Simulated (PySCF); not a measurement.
Gas-phase reaction: GeI4 + 3 Ge3H8 → 2 GeI2 + 4 Ge2H6

Method: PySCF energies plus ideal-gas RRHO corrections (1 bar). † marks an energy on the PBE0/def2-TZVP geometry and frequencies. All species are closed-shell singlets. I: scalar-relativistic def2 core potential, no spin-orbit coupling. Ge: all electrons, no relativistic terms. The harmonic model lacks anharmonicity and excited electronic states, which grow with temperature; levels with a mode under 35 cm⁻¹ are left out. Internal rotation in Ge3H8, Ge2H6 is treated as a harmonic vibration of one conformer, which makes the entropy rough. Soft modes under 120 cm⁻¹ make the harmonic entropy rough for GeI4, GeI2.

ΔH° and ΔS° at 298 K: BLYP/def2-TZVP† 22 kJ, 278 J/K; HF/def2-TZVP† 101 kJ, 278 J/K; M06-2X/def2-TZVP† 146 kJ, 278 J/K; PBE0/def2-SVP† 138 kJ, 278 J/K; ωB97M-V/def2-TZVP† 146 kJ, 278 J/K.

### Question
With the heat capacities included, give log10 K (1 bar) at 600, 800, 1400, 2000, 2500 K from BLYP/def2-TZVP†, HF/def2-TZVP†, M06-2X/def2-TZVP†, PBE0/def2-SVP†, ωB97M-V/def2-TZVP†.

### Answer
| T (K) | BLYP/def2-TZVP† | HF/def2-TZVP† | M06-2X/def2-TZVP† | PBE0/def2-SVP† | ωB97M-V/def2-TZVP† |
|---|---|---|---|---|---|
| 600 | 12.3 | 5.4 | 1.5 | 2.2 | 1.5 |
| 800 | 12.5 | 7.3 | 4.4 | 4.9 | 4.4 |
| 1400 | 12.4 | 9.5 | 7.8 | 8.1 | 7.8 |
| 2000 | 12.2 | 10.1 | 8.9 | 9.1 | 8.9 |
| 2500 | 11.9 | 10.3 | 9.4 | 9.5 | 9.3 |
